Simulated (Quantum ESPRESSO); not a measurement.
**Cs₂KAsF₆: field gradients at the nuclei**

```yaml
crystal:
  lattice:
    - [0.00000, 4.70557, 4.70557]
    - [4.70557, 0.00000, 4.70557]
    - [4.70557, 4.70557, 0.00000]
  atoms:
    - { symbol: K, position: [0.50000, 0.50000, 0.50000] }
    - { symbol: Cs, position: [0.75000, 0.75000, 0.75000] }
    - { symbol: Cs, position: [0.25000, 0.25000, 0.25000] }
    - { symbol: As, position: [0.00000, 0.00000, 0.00000] }
    - { symbol: F, position: [0.77850, 0.22150, 0.22150] }
    - { symbol: F, position: [0.22150, 0.77850, 0.77850] }
    - { symbol: F, position: [0.22150, 0.77850, 0.22150] }
    - { symbol: F, position: [0.77850, 0.22150, 0.77850] }
    - { symbol: F, position: [0.22150, 0.22150, 0.77850] }
    - { symbol: F, position: [0.77850, 0.77850, 0.22150] }
```
The cell comes from the Materials Project (a computed structure). It is Cs2KAsF6 in Fm-3m; whether this form has been observed was not checked. Stability against distortions was not tested.

Convention: |Vzz| is the largest principal value, η_Q = (Vxx − Vyy)/Vzz, |C_Q| = |eQVzz/h|. Cores are frozen. Against all-electron runs on small test molecules, this scheme's |Vzz| missed by −6 to +4 % (−29 % in KF) on F.

Quadrupole moments taken as inputs (sizes, barn, from the tables of PySCF and pymatgen): ³⁹K 0.0585, ¹³³Cs 0.00343, ⁷⁵As 0.314.

Q: What do the calculations give at each independent site (field gradients by a PBE PAW density (pw.x of a modified build of Quantum ESPRESSO, JTH datasets) with the all-electron reconstruction of Petrilli and co-workers, 22.5 Ha, k-mesh 4×4×4 through Γ)?

A: 
```
site                         site symmetry  Vzz (a.u.)   η_Q  ∣C_Q∣ (MHz)
---------------------------  -------------  ----------  ----  -----------
K (atom 1)                            m-3m           0     –      0 (³⁹K)
Cs (atoms 2, 3)                       -43m           0     –    0 (¹³³Cs)
As (atom 4)                           m-3m           0     –     0 (⁷⁵As)
F (atoms 5, 6, 7, 8, 9, 10)            4mm       0.760  0.00            –
```
